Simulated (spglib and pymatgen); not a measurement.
A powder of Ba2SrWO6 is trigonal.

Simulated powder pattern, Ag Kα, λ = 0.560885 Å (kinematic, ideal powder, no thermal factors, no anomalous dispersion; the 18 strongest lines at most, above 1 %, up to 2θ = 30°):

```json
[
 {"2θ (°)": "6.35", "I/Imax (%)": "17"},
 {"2θ (°)": "10.35", "I/Imax (%)": "100"},
 {"2θ (°)": "10.50", "I/Imax (%)": "99"},
 {"2θ (°)": "12.22", "I/Imax (%)": "4.1"},
 {"2θ (°)": "14.77", "I/Imax (%)": "59"},
 {"2θ (°)": "17.98", "I/Imax (%)": "27"},
 {"2θ (°)": "18.07", "I/Imax (%)": "50"},
 {"2θ (°)": "18.33", "I/Imax (%)": "23"},
 {"2θ (°)": "20.79", "I/Imax (%)": "20"},
 {"2θ (°)": "21.10", "I/Imax (%)": "21"},
 {"2θ (°)": "23.34", "I/Imax (%)": "24"},
 {"2θ (°)": "23.55", "I/Imax (%)": "24"},
 {"2θ (°)": "25.59", "I/Imax (%)": "10"},
 {"2θ (°)": "27.62", "I/Imax (%)": "15"},
 {"2θ (°)": "27.67", "I/Imax (%)": "16"},
 {"2θ (°)": "27.85", "I/Imax (%)": "13"},
 {"2θ (°)": "28.14", "I/Imax (%)": "13"},
 {"2θ (°)": "29.79", "I/Imax (%)": "6.0"}
]
```

Q: What lattice and cell parameters give these lines?

A: Centring R, a = b = 6.2177 Å, c = 14.9048 Å, α = β = 90.00°, γ = 120.00°. Lines: 6.35° (1 0 -1 1), 10.35° (1 1 -2 0), 10.50° (1 0 -1 4), 12.22° (2 -1 -1 3)+(1 1 -2 3), 14.77° (0 2 -2 4), 17.98° (3 0 -3 0), 18.07° (3 -1 -2 4)+(2 1 -3 4), 18.33° (0 1 -1 8), 20.79° (2 2 -4 0), 21.10° (2 0 -2 8), 23.34° (4 -3 -1 4)+(1 3 -4 4), 23.55° (1 2 -3 8)+(3 -2 -1 8), 25.59° (4 0 -4 4), 27.62° (1 4 -5 0)+(4 1 -5 0), 27.67° (3 2 -5 4)+(5 -2 -3 4), 27.85° (3 1 -4 8)+(4 -1 -3 8), 28.14° (1 1 -2 12)+(2 -1 -1 12), 29.79° (0 4 -4 8). The structure behind the pattern has space group R-3, hexagonal axes (No. 148); the lines alone need not fix it.

Coordinates from mp-19078 of the Materials Project (computed, not measured). (spglib and pymatgen; tolerance 0.01 Å.)
